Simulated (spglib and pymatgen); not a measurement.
A powder of AlPO4 is tetragonal.

Simulated powder pattern, Co Kα, λ = 1.79026 Å (kinematic, ideal powder, no thermal factors, no anomalous dispersion; the 18 strongest lines at most, above 1 %, up to 2θ = 90°):

| 2θ (°) | I/Imax (%) |
|---|---|
| 24.91 | 100 |
| 40.97 | 24 |
| 41.78 | 3.4 |
| 49.25 | 6.3 |
| 51.10 | 4.6 |
| 65.34 | 12 |
| 66.52 | 1.5 |
| 68.64 | 1.9 |
| 74.06 | 4.6 |
| 75.73 | 5.5 |
| 80.62 | 1.5 |
| 81.71 | 3.5 |
| 88.83 | 3.2 |

### Question
What lattice and cell parameters give these lines?

### Answer
Centring I, a = 5.021 Å, b = 5.021 Å, c = 7.378 Å, α = 90.00°, β = 90.00°, γ = 90.00°. Lines: 24.91° (101), 40.97° (112), 41.78° (200), 49.25° (211)+(121), 51.10° (202), 65.34° (213)+(123), 66.52° (301), 68.64° (130)+(310), 74.06° (204), 75.73° (312)+(132), 80.62° (303), 81.71° (321)+(231), 88.83° (224). The structure behind the pattern has space group I-4 (No. 82); the lines alone need not fix it.

Structure: Materials Project mp-7848, relaxed with DFT. Worked out with spglib and pymatgen to 0.01 Å.
